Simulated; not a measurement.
An input for the program (Ga2O3 (C2/m)):

```yaml
crystal:
  lattice:
    - [6.107, -1.51855, 0.0]
    - [6.107, 1.51855, 0.0]
    - [-1.3859888959, 0.0, 5.630008738]
  atoms:
    - { symbol: Ga, position: [0.0905, 0.0905, 0.7946] }
    - { symbol: Ga, position: [0.9095, 0.9095, 0.2054] }
    - { symbol: Ga, position: [0.65866, 0.65866, 0.31402] }
    - { symbol: Ga, position: [0.34134, 0.34134, 0.68598] }
    - { symbol: O, position: [0.1645, 0.1645, 0.1098] }
    - { symbol: O, position: [0.8355, 0.8355, 0.8902] }
    - { symbol: O, position: [0.1733, 0.1733, 0.5632] }
    - { symbol: O, position: [0.8267, 0.8267, 0.4368] }
    - { symbol: O, position: [0.4959, 0.4959, 0.2566] }
    - { symbol: O, position: [0.5041, 0.5041, 0.7434] }
kpoints:
  mp_grid: { grid: [10, 10, 6] }
hamiltonian:
  xc: lda
scf:
  occupations: { method: fixed }
gw:
  n_empty_bands: 71
  ecut_chi: 110
  qp_bands: [v1, c1]
  qp_kpoints: []
  bse:
    transition_bands: [v3, c2]
    qp_source: scissors
    spin: singlet
    broadening: 0.05
    e_max: 7
    de: 0.05
    n_excitons: 8
    scissors: 2.041
```

```sh
dft run input.yaml --threads 16 --pin off --max-ram 92160MiB --backend cuda --events-out ev --progress --plain --runs-dir out --devices 1 --max-vram 157GiB
```

**Question.** How long will it take on 1 × NVIDIA GB200 with 16 threads of Arm Neoverse V2, shared host, and how much memory?

It took 2.2 min; on shared hardware allow 65 s to 4.3 min. Peak host memory was 4.4 GiB. The sizes that set the cost: 2037 plane waves a state, 172 irreducible k points, 115 bands summed, 285 plane waves in the screening, 3600 rows in the electron-hole matrix and 8 SCF cycles.

The kernel grows as the square of the matrix size, and full diagonalisation as its cube.

[Paths, hosts, dates, memory and timing lines, banners, echoed tables and standing remarks are left out of the program output.]

[Logs are printed without paths, hosts, clocks, repeated set-up lines and the standing remarks that a program may print on its own settings, such as how far it seeks lower states.]

[Runs of the session that timed out or met a known fault of the program may be left out.]

[Cells called generated may have been cut or substituted from an entry of the Crystallography Open Database or the Materials Project.]

[Hosts, paths, dates, database ids (printed as entryN), source tags and the programs' standing remarks are cut or masked in the printed files.]
